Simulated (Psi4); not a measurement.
C2H7BeN (SMILES [BeH][N](C)C), singlet, at a GFN2-xTB geometry (such geometries of metal compounds can be far from the true shape), atoms displaced at random by about 0.08 Å a coordinate; TPSS/STO-3G, gradient run with Psi4.

Input for Psi4:
```
memory 2 GB

molecule {
0 1
Be   -1.72092665    0.18007163   -0.27717627
H    -3.10206400    0.22405876   -0.32853467
N    -0.38083355   -0.05601746   -0.05943080
C     0.61882338    1.03022280    0.42557126
C     0.52559562   -1.00152780   -0.45138541
H     1.14475499    0.69625794    1.43056795
H     1.50118690    1.28581501   -0.40376372
H    -0.06807028    1.89917768    0.66123485
H     1.15611481   -1.10154458   -1.17477390
H     1.07521402   -1.57086825    0.48522167
H    -0.08021015   -1.78642412   -0.74555223
symmetry c1
no_reorient
no_com
}

set {
  basis sto-3g
}

gradient('tpss')
print_variables()
```

Problem. Predict the main parts of the log of this Psi4 run.

Solution. 
```
gradient() will perform analytic gradient computation.

   => Loading Basis Set <=

    Name: STO-3G
    Role: ORBITAL
    Keyword: BASIS

         ---------------------------------------------------------
                                   SCF
               by Justin Turney, Rob Parrish, Andy Simmonett
                          and Daniel G. A. Smith
                              RKS Reference
         ---------------------------------------------------------

  ==> Geometry <==

    Molecular point group: c1
    Full point group: C1

    Geometry (in Angstrom), charge = 0, multiplicity = 1:

       Center              X                  Y                   Z               Mass
    ------------   -----------------  -----------------  -----------------  -----------------
         BE          -1.720926650000     0.180071630000    -0.277176270000     9.012183065000
         H           -3.102064000000     0.224058760000    -0.328534670000     1.007825032230
         N           -0.380833550000    -0.056017460000    -0.059430800000    14.003074004430
         C            0.618823380000     1.030222800000     0.425571260000    12.000000000000
         C            0.525595620000    -1.001527800000    -0.451385410000    12.000000000000
         H            1.144754990000     0.696257940000     1.430567950000     1.007825032230
         H            1.501186900000     1.285815010000    -0.403763720000     1.007825032230
         H           -0.068070280000     1.899177680000     0.661234850000     1.007825032230
         H            1.156114810000    -1.101544580000    -1.174773900000     1.007825032230
         H            1.075214020000    -1.570868250000     0.485221670000     1.007825032230
         H           -0.080210150000    -1.786424120000    -0.745552230000     1.007825032230

  Running in c1 symmetry.

  Rotational constants: A =      0.35628  B =      0.29553  C =      0.17391 [cm^-1]
  Rotational constants: A =  10681.12174  B =   8859.68364  C =   5213.66988 [MHz]
  Nuclear repulsion =  106.778229269354327

  Charge       = 0
  Multiplicity = 1
  Electrons    = 30
  Nalpha       = 15
  Nbeta        = 15

  ==> Algorithm <==

  SCF Algorithm Type is DF.
  DIIS enabled.
  MOM disabled.
  Fractional occupation disabled.
  Guess Type is SAD.
  Energy threshold   = 1.00e-08
  Density threshold  = 1.00e-08
  Integral threshold = 1.00e-12

  ==> Primary Basis <==

  Basis Set: STO-3G
    Blend: STO-3G
    Number of shells: 19
[...]
  @DF-RKS Final Energy:  -148.03148992505882
    Total Energy =                       -148.0314899250588212
[...]
    Max angular momentum: 4

  ==> DFT Potential <==

   => LibXC <=

    Version 7.1.2
    S. Lehtola, C. Steigemann, M. J. T. Oliveira, and M. A. L. Marques,  SoftwareX 7, 1–5 (2018) (10.1016/j.softx.2017.11.002)

   => Composite Functional: TPSS <=

    TPSS Meta-GGA XC Functional

    J. Tao, et al., Phys. Rev. Lett., 91, 146401, 2003

    Deriv               =              1
    GGA                 =           TRUE
    Meta                =           TRUE

    Exchange Hybrid     =          FALSE
    MP2 Hybrid          =          FALSE

   => Exchange Functionals <=

    1.0000   XC_MGGA_X_TPSS

   => Correlation Functionals <=

    1.0000   XC_MGGA_C_TPSS

   => LibXC Density Thresholds  <==

    XC_MGGA_C_TPSS:  1.00E-15
    XC_MGGA_X_TPSS:  1.00E-15

   => Molecular Quadrature <=

    Radial Scheme          =       TREUTLER
    Pruning Scheme         =           NONE
    Nuclear Scheme         =       TREUTLER

    Blocking Scheme        =         OCTREE
    BS radius alpha        =              1
    Pruning alpha          =              1
    Radial Points          =             75
    Spherical Points       =            302
    Total Points           =         235099
    Total Blocks           =           1782
    Max Points             =            256
    Max Functions          =             27
    Weights Tolerance      =       1.00E-15

  -Total Gradient:
     Atom            X                  Y                   Z
    ------   -----------------  -----------------  -----------------
       1        0.119326812781    -0.009928589675     0.008642604185
       2       -0.027987443332    -0.002127356735     0.000898898569
       3       -0.099913393627    -0.102769714473    -0.026935445598
       4       -0.009793388411    -0.033218102896    -0.013684472089
       5        0.022365911666     0.161510612704    -0.146928475365
       6        0.019410630371    -0.008150132523     0.038774113738
       7        0.055081778088     0.012409712498    -0.043642721287
       8       -0.026209225597    -0.002718355161     0.003057376914
       9       -0.115355114925    -0.041239486510     0.122973201694
      10        0.019655993252    -0.039368741730     0.039333798551
      11        0.043503359000     0.065562815158     0.017496152540

  Variable Map:
  ----------------------------------------------------------------------------
[...]
  Array Variable Map:
  ----------------------------------------------------------------------------
[...]
[...]
```
